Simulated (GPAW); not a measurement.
# Work function of C/Ni(111) at several levels, part 2 of 2

How far do functional and basis move the work function of C/Ni(111)?

GPAW 26.7.0; GPAW, PAW setups; slab in vacuum, relaxation (the session's first sound run).

So far, upper work function (eV): step 2 (relaxation, PBE, GPAW) 6.53; step 4 (OptPBE vdW: xc = "optPBE-vdW", GPAW, PAW setups, GPAW) 6.84; step 5 (self-consistent run: xc = "RPBE") 6.40; step 6 (self-consistent run: xc = "LDA") 6.89; step 7 (self-consistent run: xc = "vdW-DF2", GPAW, PAW setups, GPAW) 7.05.

### 8. Self-consistent run: xc = "revPBE"

The same geometry under revPBE, to see how far the functional moves the levels against the vacuum.

Input file run.py:

```python
import json
import numpy as np
from ase import Atoms
from gpaw import GPAW, PW

slab = Atoms(
    ['Ni', 'Ni', 'Ni', 'Ni', 'C'],
    positions=[
        [0.00000, 0.00000, 9.00000],
        [1.24451, 0.71852, 11.03227],
        [2.48902, 1.43703, 13.05875],
        [0.00000, -0.00000, 15.21103],
        [1.24451, 0.71852, 16.40841]],
    cell=[[2.48902, 0.0, 0.0], [1.24451, 2.15555, 0.0], [0.0, 0.0, 25.48784]],
    pbc=[True, True, False],
    magmoms=[0.7, 0.7, 0.7, 0.7, 0.0])

slab.calc = GPAW(mode=PW(500), xc='revPBE', kpts={'size': (14, 14, 1), 'gamma': True},
                 occupations={'name': 'fermi-dirac', 'width': 0.1}, nbands='160%',
                 convergence={'density': 1e-05}, maxiter=200,
                 poissonsolver={'dipolelayer': 'xy'},
                 symmetry={'tolerance': 1e-3}, txt='slab.txt')
result = {}
energy = slab.get_potential_energy()
fermi = slab.calc.get_fermi_level()
v = slab.calc.get_electrostatic_potential().mean((0, 1)) - fermi
n = slab.calc.get_pseudo_density().mean((0, 1))
L = slab.cell[2, 2]
z = np.arange(len(v)) * L / len(v)
low, high = slab.positions[:, 2].min(), slab.positions[:, 2].max()
below, above = np.interp([low - 6.8, high + 6.8], z, v)
slopes = [np.interp(x, z, np.gradient(v, z)) for x in (low - 6.8, high + 6.8)]
eps = np.array([[slab.calc.get_eigenvalues(k, s) for k in range(len(slab.calc.get_ibz_k_points()))]
                for s in range(slab.calc.get_number_of_spins())]) - fermi
top, bottom = eps[eps < 0].max(), eps[eps > 0].min()
dipole = slab.get_dipole_moment()[2]
print(f'energy {energy:.4f} eV, Fermi level {fermi:.4f} eV, dipole {dipole:.5f} e A')
print(f'potential 6.8 A off the faces, from the Fermi level: lower {below:.4f} eV, upper {above:.4f} eV')
print(f'slope of the potential there: lower {slopes[0]:.5f}, upper {slopes[1]:.5f} eV/A')
print(f'nearest levels on the mesh: {top:.4f} and {bottom:.4f} eV')
print('magnetic moment', round(slab.get_magnetic_moment(), 3))
result.update(energy=energy, fermi=fermi, dipole=dipole, below=below, above=above, slopes=slopes, edges=[top, bottom],
              z=z.tolist(), v=v.tolist(), n=n.tolist(), positions=slab.positions.tolist(),
              forces=slab.get_forces(apply_constraint=False).tolist(), moments=slab.get_magnetic_moments().tolist())
json.dump(result, open('result.json', 'w'))
```

Command:

```bash
$ OMP_NUM_THREADS=1 OPENBLAS_NUM_THREADS=1 python run.py
```

The log of the run:

```text
energy -32.2037 eV, Fermi level -0.3304 eV, dipole -0.04241 e A
potential 6.8 A off the faces, from the Fermi level: lower 4.9636 eV, upper 6.4048 eV
slope of the potential there: lower -0.00007, upper 0.00005 eV/A
nearest levels on the mesh: -0.0104 and 0.0130 eV
magnetic moment 2.186
```

Run time: 23 min. Hardware: 1 thread of Arm Neoverse N1, shared host; peak memory 0.37 GiB.

This step gave:

```yaml
dipole_along_the_normal: -0.04241 e·Å
levels_nearest_the_fermi_level_on_the_mesh: -0.01044, 0.01305 eV from the Fermi level
upper_work_function: 6.405 eV
lower_work_function: 4.964 eV
site_moments: 0.7256, 0.7208, 0.4781, 0.06642, 0.1208 μB
sum_of_the_site_moments: 2.112 μB
```

The upper face's work function is 6.405 eV, against 6.535 eV in the first plane-wave PBE run at this geometry.

### 9. Real-space grid: mode = "fd"

A real-space grid is a second complete basis, so it checks the plane-wave result.

run.py: that of step 8 with these lines changed.

```diff
@@ -3,3 +3,3 @@
 from ase import Atoms
-from gpaw import GPAW, PW
+from gpaw import GPAW
 
@@ -17,3 +17,3 @@
 
-slab.calc = GPAW(mode=PW(500), xc='revPBE', kpts={'size': (14, 14, 1), 'gamma': True},
+slab.calc = GPAW(mode='fd', h=0.18, xc='PBE', kpts={'size': (14, 14, 1), 'gamma': True},
                  occupations={'name': 'fermi-dirac', 'width': 0.1}, nbands='160%',
```

The log of the run:

```text
energy -34.2837 eV, Fermi level -5.8242 eV, dipole -0.04185 e A
potential 6.8 A off the faces, from the Fermi level: lower 5.1137 eV, upper 6.5347 eV
slope of the potential there: lower -0.00000, upper 0.00000 eV/A
nearest levels on the mesh: -0.0121 and 0.0064 eV
magnetic moment 2.157
```

The job ended after 72 min (1 thread; peak memory 1.2 GiB).

Numbers from this step:

```yaml
dipole_along_the_normal: -0.04185 e·Å
levels_nearest_the_fermi_level_on_the_mesh: -0.01214, 0.006417 eV from the Fermi level
upper_work_function: 6.535 eV
lower_work_function: 5.114 eV
site_moments: 0.7180, 0.7134, 0.4687, 0.06538, 0.1174 μB
sum_of_the_site_moments: 2.083 μB
```

Table of electrostatic potential energy of an electron (without an applied field's), less the Fermi level, planar mean by z:

z (Å), electrostatic potential energy of an electron (without an applied field's), less the Fermi level, planar mean (eV) and a bar from the least value:
```
      0.0        5.8 #############################
      0.5        5.1 ############################
      1.0        5.1 ############################
      1.5        5.1 ############################
      2.0        5.1 ############################
      2.5        5.1 ############################
      3.0        5.1 ############################
      3.5        5.1 ############################
      4.0        5.1 ############################
      4.5        5.1 ############################
      5.0        5.1 ############################
      5.5        5.1 ############################
      6.0        5.1 ############################
      6.5        5.0 ############################
      7.0        4.9 ############################
      7.5        4.2 ###########################
      8.0        1.6 ########################
      8.5       -7.4 #############
      9.0      -18.7 
      9.5       -7.5 #############
     10.0       -0.3 ######################
     10.5       -6.9 ##############
     11.0      -18.8 
     11.5       -8.6 ############
     12.0       -0.5 ######################
     12.5       -6.0 ###############
     13.0      -18.5 
     13.5       -9.2 ###########
     14.0       -0.1 ######################
     14.5       -3.2 ##################
     15.0      -16.9 ##
     15.5      -15.6 ####
     16.0       -9.5 ###########
     16.5      -15.5 ####
     17.0        0.5 #######################
     17.5        5.3 #############################
     18.0        6.3 ##############################
     18.5        6.5 ##############################
     19.0        6.5 ##############################
     19.5        6.5 ##############################
     20.0        6.5 ##############################
     20.5        6.5 ##############################
     21.0        6.5 ##############################
     21.5        6.5 ##############################
     22.0        6.5 ##############################
     22.5        6.5 ##############################
     23.0        6.5 ##############################
     23.5        6.5 ##############################
     24.0        6.5 ##############################
     24.5        6.5 ##############################
     25.0        6.5 ##############################
```

The upper face's work function is 6.535 eV, against 6.535 eV in the first plane-wave PBE run at this geometry.

### 10. Atomic orbitals: mode = "lcao"

Atom-centred orbitals end a few angstrom from the surface, which tests how much the density's tail matters.

run.py: that of step 9 with these lines changed.

```diff
@@ -17,4 +17,4 @@
 
-slab.calc = GPAW(mode='fd', h=0.18, xc='PBE', kpts={'size': (14, 14, 1), 'gamma': True},
-                 occupations={'name': 'fermi-dirac', 'width': 0.1}, nbands='160%',
+slab.calc = GPAW(mode='lcao', basis='dzp', h=0.18, xc='PBE', kpts={'size': (14, 14, 1), 'gamma': True},
+                 occupations={'name': 'fermi-dirac', 'width': 0.1}, nbands='120%',
                  convergence={'density': 1e-05}, maxiter=200,
```

The log of the run:

```text
energy -32.1445 eV, Fermi level -5.8227 eV, dipole -0.04332 e A
potential 6.8 A off the faces, from the Fermi level: lower 5.0874 eV, upper 6.5580 eV
slope of the potential there: lower 0.00000, upper 0.00000 eV/A
nearest levels on the mesh: -0.0150 and 0.0057 eV
magnetic moment 2.119
```

Elapsed: 2.3 h, on 1 thread; peak memory 0.32 GiB.

Numbers from this step:

```yaml
dipole_along_the_normal: -0.04332 e·Å
levels_nearest_the_fermi_level_on_the_mesh: -0.01496, 0.005743 eV from the Fermi level
upper_work_function: 6.558 eV
lower_work_function: 5.087 eV
site_moments: 0.7109, 0.7024, 0.4636, 0.06219, 0.1098 μB
sum_of_the_site_moments: 2.049 μB
```

The upper face's work function is 6.558 eV, against 6.535 eV in the first plane-wave PBE run at this geometry.

### 11. The ladder

Times are for 1 thread of Arm Neoverse N1, shared host. Results by setting:

| no. | run | upper work function (eV) | lower work function (eV) | time | memory (GiB) |
| --- | --- | --- | --- | --- | --- |
| 1 | pw | 6.535 | 5.112 | 22 min | 0.37 |
| 2 | optPBE vdW | 6.841 | 5.253 | 22 min | 0.51 |
| 3 | RPBE | 6.404 | 4.939 | 27 min | 0.37 |
| 4 | LDA | 6.894 | 5.493 | 24 min | 0.36 |
| 5 | vdW DF2 | 7.052 | 5.392 | 21 min | 0.51 |
| 6 | revPBE | 6.405 | 4.964 | 23 min | 0.37 |
| 7 | fd | 6.535 | 5.114 | 72 min | 1.2 |
| 8 | lcao | 6.558 | 5.087 | 2.3 h | 0.32 |

### 12. Side by side

Results and costs are gathered.

This step: comparison of work functions, dipole and cost (GPAW 26.7.0).

Ladder, by row:

| step | code | work function, upper (eV) | work function, lower (eV) | dipole (e Å) | wall time (s) | peak memory (GiB) | threads |
| --- | --- | --- | --- | --- | --- | --- | --- |
| pw | GPAW | 6.535 | 5.112 | -0.04188 | 1350 | 0.37 | 1 |
| optPBE-vdW | GPAW | 6.841 | 5.253 | -0.04674 | 1334 | 0.51 | 1 |
| RPBE | GPAW | 6.404 | 4.939 | -0.04311 | 1625 | 0.37 | 1 |
| LDA | GPAW | 6.894 | 5.493 | -0.04122 | 1459 | 0.36 | 1 |
| vdW-DF2 | GPAW | 7.052 | 5.392 | -0.04889 | 1264 | 0.51 | 1 |
| revPBE | GPAW | 6.405 | 4.964 | -0.04241 | 1364 | 0.37 | 1 |
| fd | GPAW | 6.535 | 5.114 | -0.04185 | 4333 | 1.19 | 1 |
| lcao | GPAW | 6.558 | 5.087 | -0.04332 | 8176 | 0.32 | 1 |

### 13. Summary of results

- work function, upper and lower face: 6.535 and 5.112 eV
- dipole along the normal: -0.0419 e Å

With plane waves and PBE the work function is 6.54 eV on the upper face and 5.11 eV on the lower. The two faces differ by 1.4 eV, the step that the slab's dipole makes (e p/(ε0 A) gives 1.4 eV), so the dipole layer is needed. Over the sound runs of the table the upper face's work function spans 6.404 (RPBE) to 7.052 eV (vdW-DF2). The cell of 5.37 Å² holds one C, started on one chosen site; other sites and coverages weren't tried. One magnetic start was tried; another order may lie lower. The in-plane lattice was kept as typed, which isn't the functional's own and leaves some strain; spin-orbit coupling and temperature are left out.

[Logs are printed without paths, hosts, clocks, repeated set-up lines and the standing remarks that a program may print on its own settings, such as how far it seeks lower states.]

[Hosts, paths, dates, database ids (printed as entryN), source tags and the programs' standing remarks are cut or masked in the printed files.]
